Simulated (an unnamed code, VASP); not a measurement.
# SbTe2Pb in two plane-wave programs

Aim: how closely do two programs agree when they are given the same cell, functional and k mesh? The cell is invented: As first built, before any earlier steps moved the atoms (in the runner's words): it takes the SbPbS2 structure with some of its atoms replaced by other elements, volume scaled by an estimate. It may not be a known or stable phase. The cell is taken from a series of VASP runs on this material, whose earlier steps may have relaxed, scaled or displaced it; both programs get it as it stands.

Method: plane waves, with VASP 6.6.1 beside it; relaxation of cell and atoms at PBE, in the unnamed code.

**1. Set-up**

Symmetry: Amm2, No. 38, orthorhombic system. Conventional cell: a = 4.779 Å, b = 4.381 Å, c = 12.402 Å, α = 90.00°, β = 90.00°, γ = 90.00°. Nearest to Pb lie 7 Te at 3.18 to 3.73 Å and 2 Sb at 3.78 Å. Nearest to Te lie 3 Pb at 3.18 to 3.73 Å and 4 Sb at 3.24 Å. Nearest to Te lie 1 Sb at 2.89 Å and 4 Pb at 3.26 Å. Nearest to Sb lie 5 Te at 2.89 to 3.24 Å. As first built, before any earlier steps moved the atoms (in the runner's words): sites of the SbPbS2 structure (space group 38) filled with other elements, volume scaled by an estimate. Farther neighbours and most contacts between anions are not listed.

Coordinates:

```xyz
4
Lattice="4.7794 0.0000 0.0000 0.0000 2.1904 6.2012 0.0000 -2.1904 6.2012" Properties=species:S:1:pos:R:3 pbc="T T T"
Pb    2.3897    0.0000    1.3946
Te    2.3897    0.0000    4.5728
Te    0.0000    0.0000    7.9741
Sb    0.0000    0.0000   10.8632
```

**2. VASP: relaxation of cell and atoms, PBE**

The relaxed volume is the usual yardstick between codes: its relative difference is about their pressure difference at one cell divided by the bulk modulus.

Lines of VASP's logs that name or quote its potential files are left out.

Contents of INCAR:

```
SYSTEM = SbTe2Pb
PREC = Accurate
ENCUT = 400
EDIFF = 1E-06
NELM = 100
ISMEAR = -1
SIGMA = 0.05
LREAL = .FALSE.
ALGO = Normal
GGA = PE
NBANDS = 21
LORBIT = 11
LWAVE = .FALSE.
LCHARG = .FALSE.
KPAR = 2
IBRION = 2
NSW = 60
ISIF = 3
EDIFFG = -0.01
```

Contents of POSCAR:

```
SbTe2Pb
1.0
    4.7794474329      0.0000000000      0.0000000000
    0.0000000000      2.1903887187      6.2011712679
    0.0000000000     -2.1903887187      6.2011712679
Pb Te Sb
1 2 1
Direct
    0.5000000000      0.1124466694      0.1124466694
    0.5000000000      0.3687044608      0.3687044608
    0.0000000000      0.6429518627      0.6429518627
    0.0000000000      0.8758970071      0.8758970071
```

Contents of KPOINTS:

```
Automatic mesh
0
Gamma
5 6 6
0 0 0
```

The projector-augmented-wave data sets are Pb_d, Te and Sb (PBE family, release 64).

The run is started by

```bash
$ mpirun -np 2 vasp_std
```

Numbers of over 12 decimals in the logs are rounded to 6 here.

Output:

```text
[banner, memory and clock lines left out]
running    2 mpi-ranks, on    1 nodes
 distrk:  each k-point on    1 cores,    2 groups
 distr:  one band on    1 cores,    1 groups

 POSCAR found type information on POSCAR PbTeSb
 POSCAR found :  3 types and       4 ions
 LDA part: xc-table for (Slater+PW92), standard interpolation
 POSCAR, INCAR and KPOINTS ok, starting setup
 FFT: planning ... GRIDC
 FFT: planning ... GRID_SOFT
 FFT: planning ... GRID
 WAVECAR not read
 entering main loop
       N       E                     dE             d eps       ncg     rms          rms(c)
DAV:   1     0.221743497048E+03    0.22174E+03   -0.10817E+04  1638   0.107E+03
DAV:   2     0.566854583715E+01   -0.21607E+03   -0.20750E+03  1816   0.291E+02
DAV:   3    -0.140410256481E+02   -0.19710E+02   -0.19126E+02  2121   0.934E+01
DAV:   4    -0.146613632859E+02   -0.62034E+00   -0.61818E+00  2084   0.197E+01
DAV:   5    -0.146811637890E+02   -0.19801E-01   -0.19797E-01  2265   0.330E+00    0.674E+00
DAV:   6    -0.145646528113E+02    0.11651E+00   -0.21177E-01  2142   0.337E+00    0.439E+00
DAV:   7    -0.145655209242E+02   -0.86811E-03   -0.10366E-01  1906   0.183E+00    0.735E-01
DAV:   8    -0.145636235356E+02    0.18974E-02   -0.12956E-02  1848   0.925E-01    0.376E-01
DAV:   9    -0.145638984838E+02   -0.27495E-03   -0.15556E-03  1877   0.261E-01    0.480E-02
DAV:  10    -0.145639102376E+02   -0.11754E-04   -0.91574E-05  1977   0.633E-02    0.352E-02
DAV:  11    -0.145639150206E+02   -0.47830E-05   -0.22444E-05  2112   0.334E-02    0.155E-02
DAV:  12    -0.145639146256E+02    0.39505E-06   -0.23155E-06  1665   0.914E-03
   1 F= -.14563915E+02 E0= -.14552280E+02  d E =-.145639E+02
 curvature:   0.00 expect dE= 0.000E+00 dE for cont linesearch  0.000E+00
 trial: gam= 0.00000 g(F)=  0.581E-05 g(S)=  0.518E-04 ort = 0.000E+00 (trialstep = 0.100E+01)
 search vector abs. value=  0.576E-04
 bond charge predicted
       N       E                     dE             d eps       ncg     rms          rms(c)
DAV:   1    -0.145642119217E+02   -0.29690E-03   -0.99394E-03  2049   0.115E+00    0.885E-02
DAV:   2    -0.145639912074E+02    0.22071E-03   -0.55010E-04  1853   0.283E-01    0.371E-02
DAV:   3    -0.145639410011E+02    0.50206E-04   -0.15315E-04  2115   0.144E-01    0.798E-03
DAV:   4    -0.145639381282E+02    0.28729E-05   -0.64830E-06  1893   0.188E-02    0.769E-03
DAV:   5    -0.145639367769E+02    0.13512E-05   -0.92709E-07   977   0.104E-02    0.187E-03
DAV:   6    -0.145639365315E+02    0.24544E-06   -0.48242E-07   889   0.939E-03
   2 F= -.14563937E+02 E0= -.14552261E+02  d E =-.219059E-04
 trial-energy change:   -0.000022  1 .order   -0.000030   -0.000058   -0.000003
 step:   1.0591(harm=  1.0591)  dis= 0.00026  next Energy=   -14.563945 (dE=-0.305E-04)
 reached required accuracy - stopping structural energy minimisation
```

Parts of OUTCAR (step 2):

```text
ion  position               nearest neighbor table
   1  0.500  0.112  0.112-   2 3.18   3 3.26   3 3.26   3 3.26   3 3.26   2 3.73   2 3.73   4 3.78
                             4 3.78
   2  0.500  0.369  0.369-   1 3.18   4 3.24   4 3.24   4 3.24   4 3.24   1 3.73   1 3.73
   3  0.000  0.643  0.643-   4 2.89   1 3.26   1 3.26   1 3.26   1 3.26
   4  0.000  0.876  0.876-   3 2.89   2 3.24   2 3.24   2 3.24   2 3.24   1 3.78   1 3.78

  LATTYP: Found a base centered orthorhombic cell.
 ALAT       =     4.3807774374
 B/A-ratio  =     2.8310825448
 C/A-ratio  =     1.0910043939

 Subroutine GETGRP returns: Found  4 space group operations
 (whereof  4 operations were pure point group operations)

The static configuration has the point symmetry C_2v.

 Found     39 irreducible k-points:

   k-points           NKPTS =     39   k-points in BZ     NKDIM =     39   number of bands    NBANDS=     21

   dimension x,y,z NGX =    32 NGY =   48 NGZ =   48
   dimension x,y,z NGXF=    64 NGYF=   96 NGZF=   96

   ENCUT  =  400.0 eV  29.40 Ry    5.42 a.u.   7.79 10.72 10.72*2*pi/ulx,y,z

   NELECT =      31.0000    total number of electrons

 k-points in reciprocal lattice and weights: Automatic mesh
   0.00000000  0.00000000  0.00000000       0.006
   0.20000000  0.00000000  0.00000000       0.011
   0.40000000  0.00000000  0.00000000       0.011
   0.00000000  0.16666667  0.00000000       0.022
   0.20000000  0.16666667  0.00000000       0.044
   0.40000000  0.16666667  0.00000000       0.044
   0.00000000  0.33333333  0.00000000       0.022
   0.20000000  0.33333333  0.00000000       0.044
   0.40000000  0.33333333  0.00000000       0.044
[...]
0.20000000  0.50000000  0.50000000       0.011
   0.40000000  0.50000000  0.50000000       0.011

 average (electrostatic) potential at core
       1 -91.3052       2 -88.1976       3 -88.1636       4 -86.8851

 E-fermi :   6.4127

 k-point     1 :       0.0000    0.0000    0.0000
  band No.  band energies     occupation
    ...
     11       2.3107      2.00000
     12       3.6228      2.00000
     13       4.2189      2.00000
     14       4.2711      2.00000
     15       4.9912      2.00000
     16       8.7864      0.00000
     17       9.0159      0.00000
     18       9.1934      0.00000
     19       9.2673      0.00000
     20       9.9419      0.00000
    ...

 k-point     2 :       0.2000    0.0000    0.0000
  band No.  band energies     occupation
    ...
     11       3.0432      2.00000
     12       3.8906      2.00000
     13       4.4755      2.00000
     14       4.5236      2.00000
     15       4.7215      2.00000
     16       7.8117      0.00000
     17       8.1049      0.00000
     18       8.8194      0.00000
     19       9.2221      0.00000
     20       9.6388      0.00000
    ...

 k-point     3 :       0.4000    0.0000    0.0000
  band No.  band energies     occupation
    ...
     12       4.6270      2.00000
     13       4.7902      2.00000
     14       5.0277      2.00000
     15       5.5293      2.00000
     16       6.3663      1.43300
     17       6.5246      0.19261
     18       7.6593      0.00000
     19       7.8300      0.00000
     20       9.8732      0.00000
     21      10.7042      0.00000

  Total       -0.0350270      0.0104360     -0.0136530      0.0000000      0.0000000      0.0000000
  in kB       -0.4317377      0.1286333     -0.1682847      0.0000000      0.0000000      0.0000000
  external PRESSURE =      -0.1571297 kB  Pullay stress =       0.0000000 kB

  energy-cutoff  :      400.00
  volume of cell :      129.98
      direct lattice vectors                 reciprocal lattice vectors
     4.780592161  0.000000000  0.000000000     0.209179107  0.000000000  0.000000000
     0.000000000  2.192003945  6.202119069     0.000000000  0.228101779  0.080617607
     0.000000000 -2.192003945  6.202119069     0.000000000 -0.228101779  0.080617607

 POSITION                                       TOTAL-FORCE (eV/Angst)
 -----------------------------------------------------------------------------------
      2.39030      0.00000      1.39506         0.000000      0.000000      0.005608
      2.39030      0.00000      4.57351         0.000000      0.000000      0.001156
      0.00000      0.00000      7.97550         0.000000      0.000000      0.002717
      0.00000      0.00000     10.86440         0.000000      0.000000     -0.009481
 -----------------------------------------------------------------------------------
    total drift:                                0.000000     -0.000000     -0.001445

  FREE ENERGIE OF THE ION-ELECTRON SYSTEM (eV)
  ---------------------------------------------------
  free  energy   TOTEN  =       -14.5639365315 eV

  energy  without entropy=      -14.5405862830  energy(sigma->0) =      -14.55226141

 reached required accuracy - stopping structural energy minimisation

 total charge
# of ion       s       p       d       tot
------------------------------------------
    1        1.450   0.586   9.828  11.864
    2        1.407   1.879   0.029   3.315
    3        1.391   1.946   0.027   3.364
    4        1.258   1.015   0.032   2.306
--------------------------------------------------
tot          5.507   5.426   9.916  20.849

[... 3 further parts left out ...]
```

CONTCAR:

```
SbTe2Pb
   1.00000000000000
     4.7805921608566697    0.0000000000000000    0.0000000000000000
     0.0000000000000000    2.1920039451155660    6.2021190691701777
     0.0000000000000000   -2.1920039451155660    6.2021190691701777
  Pb              Te              Sb
     1     2     1
Direct
     0.5000000000000000    0.1124664557238621    0.1124664557238621
     0.5000000000000000    0.3687056662175623    0.3687056662175623
     0.0000000000000000    0.6429659419113383    0.6429659419113383
     0.0000000000000000    0.8758619361472373    0.8758619361472373
```

The run keeps the 4 symmetry operations of its start, so it cannot find a distortion of lower symmetry.

**3. The unnamed code: relaxation of cell and atoms, PBE**

The unnamed code runs on its default PAW (the set named soft_2) files.

The same cell, functional, mesh and smearing now go to the unnamed code, which takes its cutoff from its data sets.

Contents of input.yaml:

```yaml
crystal:
  lattice:
    - [4.7794474329, 0.0, 0.0]
    - [0.0, 2.1903887187, 6.2011712679]
    - [0.0, -2.1903887187, 6.2011712679]
  atoms:
    - { symbol: Pb, position: [0.5, 0.1124466694, 0.1124466694] }
    - { symbol: Te, position: [0.5, 0.3687044608, 0.3687044608] }
    - { symbol: Te, position: [0.0, 0.6429518627, 0.6429518627] }
    - { symbol: Sb, position: [0.0, 0.8758970071, 0.8758970071] }
hamiltonian:
  xc: pbe
  pseudopotentials: { kind: paw }
kpoints:
  mp_grid: { grid: [5, 6, 6] }
scf:
  occupations: { method: fermi_dirac, width: 0.05 }
relax:
  f_tol: 0.01
  max_steps: 60
  cell: { stress_tol: 0.05 }
output:
  forces: true
  stress: true
```

The run is started by

```bash
$ dft run input.yaml --threads 4 --pin off --max-ram 9216MiB --backend cpu --events-out ev --progress --plain --runs-dir out
```

Output:

```text
Engine: dft, aarch64-unknown-linux-gnu
Pseudopotentials: kind: paw
Pseudopotential: Pb, paw, valence charge 14, recommended cutoff 420 eV (normal), Pb.paw
Pseudopotential: Te, paw, valence charge 16, recommended cutoff 420 eV (normal), Te.paw
Pseudopotential: Sb, paw, valence charge 15, recommended cutoff 420 eV (normal), Sb.paw
Functional definition: PBE
  parameter kappa = 0.804
  parameter beta = 0.066725
  exchange = pbe_x(kappa = kappa, mu = beta*pi^2/3)
  correlation = pbe_c(beta = beta)
Crystal: 4 atoms, lattice volume = 129.838 Å³
Basis set: ecut = 420 eV, 2521 PW (Γ), exchange–correlation on 64×90×90 points (8 copies of the dense FFT grid, shifted against one another)
Bands: 37, of which v1, the nominal top of the filled ones, is band 31 counted from 1 (30 counted from 0)
Symmetry: 4 space group operations
Space group: Amm2 (ITA 38), of the structure as read, at distance tolerance 5.1e-5 Å
k-points: 39 of 180 (time reversal used)
Non-local potential: Pb, projectors of the file, l = 0: 2, l = 1: 2, l = 2: 2, l = 3: 2
Non-local potential: Te, projectors of the file, l = 0: 2, l = 1: 2, l = 2: 2, l = 3: 2
Non-local potential: Sb, projectors of the file, l = 0: 2, l = 1: 2, l = 2: 2, l = 3: 2
PAW form: soft (Blöchl's): semilocal exchange-correlation on the pseudo side does not see the compensation charge
PAW one-centre angular grid: Pb, 590 points (default); XC on 64 Gauss nodes
PAW one-centre angular grid: Te, 590 points (default); XC on 64 Gauss nodes
PAW one-centre angular grid: Sb, 590 points (default); XC on 64 Gauss nodes
Initial density: superposition of atomic densities (neutral atoms: chi_scale 0, normalization atom), corrected by the library's trained network
Initial wavefunctions: pseudopotential atomic-orbital guess
Functional: x = pbe(κ = 0.804, μ = 0.219515), c = pbe(β = 0.066725)
SCF iter   1: F=—  HF=-32351.395428 eV  |F-HF|=—  |Δ(HF+E_count)|=         —  Δρ=1.47e-3  dr2=7.16e-3  ethr=1.77e-3  ⟨swp⟩=9.1  Hψ=6523  notcnv=0
preconditioner: auto → Kerker (q_TF=auto, 2.406 Å⁻¹)  [metal: Δε(μ)=0.016 eV  Ē_g=11.900 eV  σ=0.050 eV  W_gap=0.08  n_scr=26 (ndim 8)  ℏωp=18.1 eV  f_vac=0.002  D(μ)=2.97/eV (n_scr^D=22)]
SCF iter   2: F=—  HF=-32351.391732 eV  |F-HF|=—  |Δ(HF+E_count)|=   3.70e-3  Δρ=9.37e-4  dr2=3.22e-3  ethr=1.17e-5  ⟨swp⟩=2.1  Hψ=2628  notcnv=0  defer=3
SCF iter   3: F=—  HF=-32351.391508 eV  |F-HF|=—  |Δ(HF+E_count)|=   2.24e-4  Δρ=3.72e-4  dr2=3.04e-4  ethr=5.28e-6  ⟨swp⟩=2.7  Hψ=2156  notcnv=0  defer=3
SCF iter   4: F=—  HF=-32351.391401 eV  |F-HF|=—  |Δ(HF+E_count)|=   1.07e-4  Δρ=2.02e-4  dr2=1.11e-4  ethr=4.99e-7  ⟨swp⟩=2.4  Hψ=2343  notcnv=0  defer=3
SCF iter   5: F=—  HF=-32351.391379 eV  |F-HF|=—  |Δ(HF+E_count)|=   2.15e-5  Δρ=8.48e-5  dr2=1.20e-5  ethr=1.81e-7  ⟨swp⟩=2.7  Hψ=2690  notcnv=0  defer=3
SCF iter   6: F=—  HF=-32351.391353 eV  |F-HF|=—  |Δ(HF+E_count)|=   2.66e-5  Δρ=2.42e-5  dr2=1.13e-6  ethr=1.96e-8  ⟨swp⟩=2.0  Hψ=2082  notcnv=0  defer=3
SCF iter   7: F=—  HF=-32351.391353 eV  |F-HF|=—  |Δ(HF+E_count)|=   5.19e-8  Δρ=7.54e-6  dr2=1.47e-7  ethr=1.86e-9  ⟨swp⟩=2.0  Hψ=2381  notcnv=0  defer=3
SCF iter   8: F=-32351.391353 eV  HF=-32351.391353 eV  |F-HF|=2.07e-8  |Δ(HF+E_count)|=   5.59e-8  Δρ=4.71e-6  dr2=2.79e-8  ethr=1.64e-10  ⟨swp⟩=5.0  Hψ=4859  notcnv=0
SCF 1 converged in 8 iterations: F = -32351.391353 eV  dr2 = 2.79e-8
  greatest PAW one-centre occupation: 0.998 electrons in one spin orbital (limit 2), on the Te atom at site 1 (counted from 0), in its partial waves of l = 2
relax step   1: F+E_penalty+E_count = -32351.39135271 eV  Δ(F+E_penalty+E_count) = +0.000e0 eV  max|allowed force component| = 2.662e-2 eV/Å  Δτ_max = 0.0000 Å  P = +0.071 GPa  Ω = 129.838 Å³  (8 SCF iters, dr2 threshold 1.00e-7 eV, accepted)
[...]
relax step   2: F+E_penalty+E_count = -32351.39154965 eV  Δ(F+E_penalty+E_count) = -1.969e-4 eV  max|allowed force component| = 9.159e-3 eV/Å  Δτ_max = 0.0062 Å  P = +0.006 GPa  Ω = 130.201 Å³  energy of the carried Pulay correction = -5.819e-5 eV  (5 SCF iters, dr2 threshold 4.43e-8 eV, accepted)
[...]
relax step   3: F+E_penalty+E_count = -32351.39160554 eV  Δ(F+E_penalty+E_count) = -5.589e-5 eV  max|allowed force component| = 9.150e-3 eV/Å  Δτ_max = 0.0000 Å  P = +0.006 GPa  Ω = 130.201 Å³  stress off target by 2.63e-2 GPa  SCF on the basis re-selected at this cell (its energy is not comparable with the rows above)  (6 SCF iters)
basis re-selected at this cell: Δ(F+E_penalty+E_count) = -5.589e-5 eV, ΔP = -0.000 GPa vs the last step (what re-selecting the basis moved, of the pressure what is left beyond the Pulay correction that the steps carried, after the strain that the cell walked since its last selection, with what the two solves' SCF thresholds leave and, on support functions, any second-order correction that the steps lacked; it is no m [...]
SCF converged after 6 iterations
Free energy (F): -32351.391606 eV
Harris-Foulkes:  -32351.391606 eV  (|F-HF|=1.46e-11)
Internal energy: -32351.368109 eV  (E = F + TS)
E sigma→0 (E₀):  -32351.379857 eV
Entropy (-TS):   -0.023496 eV (-5.874 meV/atom)
Fermi energy:    9.379502 eV
--- Per-component energies (eV) ---
  E_band       = -743.279438
  E_kinetic    = 853.241550
  E_local      = -5129.625238  (includes V_loc(G=0)·N_el)
  E_nonlocal   = 90.586694
  E_hartree    = 2731.569100
  E_xc         = -607.102008
  E_vxc        = -435.853115  (∫ρ·V_xc dr)
  E_paw        = -24303.090832  (= ΣΔE_a)
  E_vpaw       = -1584.767006  (= ΣTr[D̂ρ^β])
  E_aug_tail   = -0.000333  (compensation charges beyond the density's cutoff)
  E_ewald      = -5986.947043
  E_smearing   = -0.023496  (= −TS)
  E_closure    = 0.000000  (closes the sum)
  Σ components = -32351.391606   (vs F -32351.391606, Δ=0.00e0)
--- Forces (eV/Å), atoms counted from 1 ---
  atom   1  Pb     0.00000000     0.00000000     0.00914965
  atom   2  Te     0.00000000     0.00000000    -0.00200415
  atom   3  Te     0.00000000     0.00000000    -0.00728027
  atom   4  Sb     0.00000000     0.00000000     0.00013467
  max |Σ_I F_I| component: 9.80e-8 eV/Å
--- Stress (GPa, compression-positive) ---
       -0.026050       0.000000       0.000000
        0.000000       0.026262       0.000000
        0.000000       0.000000       0.017059
  P = ⅓ Tr σ = 0.0058 GPa (0.058 kbar)
--- Relaxed structure (2 steps of the walk, 2 accepted, 1 SCFs on fresh bases) ---
  F+E_penalty+E_count = -32351.39160554 eV   max|allowed force component| = 9.150e-3 eV/Å   (the final SCF, on the basis selected at the relaxed cell)
  cell:  # Å, volume = 130.2013 Å³
    - [4.780764, 0.0, 0.0]
    - [0.0, 2.194599, 6.204872]
    - [0.0, -2.194599, 6.204872]
  atoms:
    - { symbol: Pb, position: [0.5, 0.112715, 0.112715] }
    - { symbol: Te, position: [0.5, 0.368793, 0.368793] }
    - { symbol: Te, position: [0.0, 0.643093, 0.643093] }
    - { symbol: Sb, position: [0.0, 0.875399, 0.875399] }
```

It took 14 s on 4 threads of Arm Neoverse V1, shared host; peak memory 0.53 GiB.

**4. Side by side**

Known differences besides the potentials themselves: both relaxations stop at a tolerance, which leaves soft axes loose, and VASP keeps its plane-wave basis; the data sets hold 61 valence electrons in the unnamed code (default PAW (the set named soft_2) files) and 31 in VASP; the cutoff is 420 eV in the unnamed code and 400 eV in VASP; VASP leaves aspherical gradient terms in its spheres out (LASPH is not set), the unnamed code keeps them; the unnamed code adds a Pulay correction to the stress that steers its cell, VASP none. Total energies have different zeros and are not compared.

Compared:

```csv
quantity,unnamed code,VASP,difference
volume (Å³),130.20,129.98,+0.17 %
"edge a after relaxation, in the typed setting (Å)",4.781,4.781,+0.00 %
"edge b after relaxation, in the typed setting (Å)",6.582,6.578,+0.05 %
```

The walks stopped with 0.01 GPa left in the unnamed code and -0.02 GPa in VASP; each walk ends within a tolerance, so the volume difference is uncertain by about these residues over the bulk modulus, most in soft cells.

**5. Results**

```json
{
  "difference in volume (relaxation of cell and atoms, PBE)": "0.17 %"
}
```

The difference in volume is 0.17 % (relaxation of cell and atoms, PBE), within the 1.2 % picked in this series as the mark of a large difference, as far as the stopping tolerances let one tell. Such differences can come from data sets, numerical settings and the points named under the comparisons, not from the functional's error against experiment.

[Lines on the potential files, build, host, timing and source positions are cut from VASP's logs without a mark.]

[Logs are printed without paths, hosts, clocks, repeated set-up lines and the standing remarks that a program may print on its own settings, such as how far it seeks lower states.]

[Hosts, paths, dates, database ids (printed as entryN), source tags and the programs' standing remarks are cut or masked in the printed files.]
